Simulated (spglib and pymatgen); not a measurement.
HoAsO$_{4}$: one structure

A powder of HoAsO4 is tetragonal.

Simulated powder pattern, Fe Kα, λ = 1.93735 Å (kinematic, ideal powder, no thermal factors, no anomalous dispersion; the 18 strongest lines at most, above 1 %, up to 2θ = 90°):

```json
[
 {"2θ (°)": "23.86", "I/Imax (%)": "20"},
 {"2θ (°)": "32.00", "I/Imax (%)": "100"},
 {"2θ (°)": "40.31", "I/Imax (%)": "5.6"},
 {"2θ (°)": "42.77", "I/Imax (%)": "74"},
 {"2θ (°)": "45.89", "I/Imax (%)": "24"},
 {"2θ (°)": "48.85", "I/Imax (%)": "1.9"},
 {"2θ (°)": "52.37", "I/Imax (%)": "8.4"},
 {"2θ (°)": "57.68", "I/Imax (%)": "5.6"},
 {"2θ (°)": "62.70", "I/Imax (%)": "6.8"},
 {"2θ (°)": "64.52", "I/Imax (%)": "58"},
 {"2θ (°)": "66.92", "I/Imax (%)": "15"},
 {"2θ (°)": "67.50", "I/Imax (%)": "2.3"},
 {"2θ (°)": "72.15", "I/Imax (%)": "1.7"},
 {"2θ (°)": "76.10", "I/Imax (%)": "3.8"},
 {"2θ (°)": "76.11", "I/Imax (%)": "14"},
 {"2θ (°)": "82.75", "I/Imax (%)": "18"},
 {"2θ (°)": "84.93", "I/Imax (%)": "13"},
 {"2θ (°)": "89.85", "I/Imax (%)": "3.5"}
]
```

Q: What lattice and cell parameters give these lines?

A: Centring I, a = b = 7.028 Å, c = 6.287 Å, α = β = γ = 90.00°. Lines: 23.86° (101), 32.00° (200), 40.31° (211), 42.77° (112), 45.89° (220), 48.85° (202), 52.37° (301), 57.68° (103), 62.70° (321), 64.52° (312), 66.92° (400), 67.50° (213), 72.15° (411), 76.10° (004), 76.11° (420), 82.75° (332), 84.93° (204), 89.85° (431)+(501). The structure behind the pattern has space group I4₁/amd, origin choice 1 (No. 141); the lines alone need not fix it.

The structure is the DFT-relaxed one (GGA, GGA+U or r2SCAN) of Materials Project entry mp-12944. By spglib and pymatgen, symprec 0.01 Å.
